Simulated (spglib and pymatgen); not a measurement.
## Na₂Mn₂Se₃: a form to analyse

Na2Mn2Se3: monoclinic, a = 15.4852 Å, b = 13.9123 Å, c = 7.2768 Å, α = 90.00°, β = 117.49°, γ = 90.00°.

Q: Give the spacings of the planes (2 -1 1) and (3 1 -1) and the angle between them.

A: d(2 -1 1) = 3.748 Å, d(3 1 -1) = 4.682 Å, angle between normals 82.1°; both lie in the zone [011].

Q: Give the spacings of the planes (3 -1 3) and (-2 1 2) and the angle between them.

A: d(3 -1 3) = 1.661 Å, d(-2 1 2) = 3.520 Å, angle between normals 51.3°; both lie in the zone [-5 -12 1].

Q: Give the spacings of the planes (332) and (2 -2 1) and the angle between them.

A: d(332) = 1.989 Å, d(2 -2 1) = 3.396 Å, angle between normals 54.8°; both lie in the zone [7 1 -12].

The structure is the DFT-relaxed one (GGA, GGA+U or r2SCAN) of Materials Project entry mp-29745. (spglib and pymatgen; tolerance 0.01 Å.)
